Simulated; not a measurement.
This singlet lies 1.97 eV below the relaxed triplet at the level frozen-core CCSD(T)/cc-pVTZ // B3LYP-D3(BJ)/def2-TZVP.

The numbers are results of B3LYP-D3(BJ)/def2-TZVP, not measurements. No frequencies were computed at this level.

Input for the program:
```yaml
crystal:
  periodic: [false, false, false]
  atoms:
    - { symbol: C, position_ang: [-0.909239, 0.036537, -0.308243] }
    - { symbol: Ge, position_ang: [0.579698, -1.364213, -0.054363] }
    - { symbol: O, position_ang: [1.970663, -0.277573, -0.140767] }
    - { symbol: H, position_ang: [-1.905394, -0.401858, -0.292659] }
    - { symbol: H, position_ang: [-0.863925, 0.787575, 0.482366] }
    - { symbol: H, position_ang: [-0.787948, 0.551677, -1.262674] }
    - { symbol: H, position_ang: [1.916138, 0.667852, -0.271678] }
basis:
  gaussian: { orbitals: def2-tzvp }
hamiltonian:
  xc: b3lyp
  dispersion: d3bj
relax:
  max_steps: 150
```

Output:

```
Functional definition: B3LYP
896 factors; their error is unknown
mean field evaluation 1: about -59657.3148 eV, gradient 8.3e1 eV
mean field evaluation 2: about -59612.5717 eV, gradient 1.6e2 eV
mean field evaluation 4: about -59669.9290 eV, gradient 1.2e1 eV
mean field evaluation 8: about -59670.2956 eV, gradient 2.2e-1 eV
mean field evaluation 16: about -59670.5078 eV, gradient 1.1e-4 eV
mean field -59670.50780680 eV, -2192.8507157769 hartree, gradient 1.3e-5 eV, S^2 0.000000; 0 other end points of the search recorded, 0 dependent functions left out
reference -59670.50802579 eV, -2192.8507238248 hartree; 25, 25 occupied and 109, 109 virtual orbitals, 896 factors
relax step   1: F+E_penalty+E_count = -59670.71558665 eV  Δ(F+E_penalty+E_count) = +0.000e0 eV  max|allowed force component| = 9.280e-1 eV/Å  Δτ_max = 0.0000 Å  (28 SCF iters, accepted)
these checks for a lower state are left out or cut short: starts, cluster_reference, orbital_swaps, neighbouring_geometries, increment
896 factors; their error is unknown
mean field -59670.53408233 eV, -2192.8516813848 hartree, gradient 1.3e-5 eV, S^2 0.000000; 0 other end points of the search recorded, 0 dependent functions left out
reference -59670.53430065 eV, -2192.8516894081 hartree; 25, 25 occupied and 109, 109 virtual orbitals, 896 factors
relax step   2: F+E_penalty+E_count = -59670.74284561 eV  Δ(F+E_penalty+E_count) = -2.726e-2 eV  max|allowed force component| = 5.933e-1 eV/Å  Δτ_max = 0.0276 Å  (31 SCF iters, accepted)
these checks for a lower state are left out or cut short: starts, cluster_reference, orbital_swaps, neighbouring_geometries, increment
896 factors; their error is unknown
mean field evaluation 32: about -59670.5471 eV, gradient 1.7e-5 eV
mean field -59670.54711940 eV, -2192.8521604886 hartree, gradient 1.7e-5 eV, S^2 0.000000; 0 other end points of the search recorded, 0 dependent functions left out
reference -59670.54733685 eV, -2192.8521684796 hartree; 25, 25 occupied and 109, 109 virtual orbitals, 896 factors
relax step   3: F+E_penalty+E_count = -59670.75777572 eV  Δ(F+E_penalty+E_count) = -1.493e-2 eV  max|allowed force component| = 3.202e-1 eV/Å  Δτ_max = 0.0950 Å  (31 SCF iters, accepted)
these checks for a lower state are left out or cut short: starts, cluster_reference, orbital_swaps, neighbouring_geometries, increment
896 factors; their error is unknown
mean field -59670.54856464 eV, -2192.8522135999 hartree, gradient 2.0e-5 eV, S^2 0.000000; 0 other end points of the search recorded, 0 dependent functions left out
reference -59670.54878252 eV, -2192.8522216071 hartree; 25, 25 occupied and 109, 109 virtual orbitals, 896 factors
relax step   4: F+E_penalty+E_count = -59670.75847033 eV  Δ(F+E_penalty+E_count) = -6.946e-4 eV  max|allowed force component| = 3.281e-1 eV/Å  Δτ_max = 0.0435 Å  (31 SCF iters, accepted)
these checks for a lower state are left out or cut short: starts, cluster_reference, orbital_swaps, neighbouring_geometries, increment
896 factors; their error is unknown
mean field -59670.55288404 eV, -2192.8523723352 hartree, gradient 1.5e-5 eV, S^2 0.000000; 0 other end points of the search recorded, 0 dependent functions left out
reference -59670.55310167 eV, -2192.8523803329 hartree; 25, 25 occupied and 109, 109 virtual orbitals, 896 factors
relax step   5: F+E_penalty+E_count = -59670.76308787 eV  Δ(F+E_penalty+E_count) = -4.618e-3 eV  max|allowed force component| = 1.300e-1 eV/Å  Δτ_max = 0.0266 Å  (31 SCF iters, accepted)
these checks for a lower state are left out or cut short: starts, cluster_reference, orbital_swaps, neighbouring_geometries, increment
896 factors; their error is unknown
mean field -59670.55296328 eV, -2192.8523752470 hartree, gradient 1.3e-5 eV, S^2 0.000000; 0 other end points of the search recorded, 0 dependent functions left out
reference -59670.55318084 eV, -2192.8523832421 hartree; 25, 25 occupied and 109, 109 virtual orbitals, 896 factors
relax step   6: F+E_penalty+E_count = -59670.76342143 eV  Δ(F+E_penalty+E_count) = -3.336e-4 eV  max|allowed force component| = 2.421e-2 eV/Å  Δτ_max = 0.0158 Å  (32 SCF iters, accepted)
these checks for a lower state are left out or cut short: starts, cluster_reference, orbital_swaps, neighbouring_geometries, increment
896 factors; their error is unknown
mean field -59670.55299163 eV, -2192.8523762889 hartree, gradient 1.3e-5 eV, S^2 0.000000; 0 other end points of the search recorded, 0 dependent functions left out
reference -59670.55320919 eV, -2192.8523842842 hartree; 25, 25 occupied and 109, 109 virtual orbitals, 896 factors
relax step   7: F+E_penalty+E_count = -59670.76343325 eV  Δ(F+E_penalty+E_count) = -1.182e-5 eV  max|allowed force component| = 3.891e-3 eV/Å  Δτ_max = 0.0016 Å  (33 SCF iters, accepted)
896 factors; their error is unknown
mean field evaluation 64: about -59670.5530 eV, gradient 8.6e-5 eV
mean field -59670.55299163 eV, -2192.8523762889 hartree, gradient 1.3e-5 eV, S^2 0.000000; 1 other end points of the search recorded, 0 dependent functions left out
reference -59670.55320919 eV, -2192.8523842842 hartree; 25, 25 occupied and 109, 109 virtual orbitals, 896 factors
Total energy: -59670.76365081 eV, -2192.8601178711 hartree
Atom 0 at    -0.880129     0.034560    -0.307284 Å, force    -0.003891    -0.003339    -0.000678 eV/Å
Atom 1 at     0.552119    -1.368994    -0.058800 Å, force     0.000293     0.000660     0.000142 eV/Å
Atom 2 at     1.979887    -0.267666    -0.141031 Å, force     0.000274    -0.000503     0.000260 eV/Å
Atom 3 at    -1.883925    -0.392358    -0.289090 Å, force     0.002909     0.001580     0.000000 eV/Å
Atom 4 at    -0.806136     0.784941     0.486317 Å, force     0.000344     0.000780     0.001181 eV/Å
Atom 5 at    -0.735906     0.543776    -1.265634 Å, force     0.000353     0.000653    -0.000583 eV/Å
Atom 6 at     1.774084     0.665737    -0.272495 Å, force    -0.000283     0.000169    -0.000321 eV/Å
Dipole moment:    -0.320662     0.204553    -0.040957 e Å
```

Cost: very roughly 25 core-seconds.
